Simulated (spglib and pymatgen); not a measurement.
Total pair distribution g(r) of the ideal crystal, all pairs weighted alike, broadened by a Gaussian of σ = 0.08 Å:

(r (Å), g(r)): (1.8, 0.00); (1.9, 0.05); (2.0, 0.78); (2.1, 2.89); (2.2, 3.64); (2.3, 2.33); (2.4, 0.49); (2.5, 0.02); (2.6, 0.01); (2.7, 0.22); (2.8, 0.85); (2.9, 1.14); (3.0, 1.18); (3.1, 1.65); (3.2, 1.38); (3.3, 1.32); (3.4, 1.13); (3.5, 0.51); (3.6, 1.02); (3.7, 1.40); (3.8, 1.14); (3.9, 0.92); (4.0, 0.91); (4.1, 0.89); (4.2, 1.02); (4.3, 1.01); (4.4, 1.00); (4.5, 0.69); (4.6, 0.47); (4.7, 0.64); (4.8, 0.99); (4.9, 0.85); (5.0, 0.64); (5.1, 1.46); (5.2, 1.52); (5.3, 0.97); (5.4, 0.90); (5.5, 1.36); (5.6, 1.22); (5.7, 1.35); (5.8, 1.61); (5.9, 1.09); (6.0, 0.94)

Question: Pick the candidate that matches the pair distribution.
(A) In2O3, R-3c, hexagonal axes (No. 167), a = b = 5.5162 Å, c = 14.5911 Å, α = β = 90.00°, γ = 120.00°
(B) MgO, Fm-3m (No. 225), a = b = c = 4.1940 Å, α = β = γ = 90.00°
(C) WO3, Pm-3m (No. 221), a = b = c = 3.8062 Å, α = β = γ = 90.00°
(D) InSe, C2/m (No. 12), a = 11.6528 Å, b = 4.1093 Å, c = 5.0730 Å, α = γ = 90.00°, β = 109.86°

Answer: A, In2O3, R-3c, hexagonal axes (No. 167), a = b = 5.5162 Å, c = 14.5911 Å, α = β = 90.00°, γ = 120.00°

Other candidates: MgO, DFT-relaxed, Materials Project mp-1265; InSe, DFT-relaxed, Materials Project mp-21405; WO3, DFT-relaxed, Materials Project mp-19390.

Structure: Materials Project mp-22323, relaxed with DFT. By spglib and pymatgen, symprec 0.01 Å.
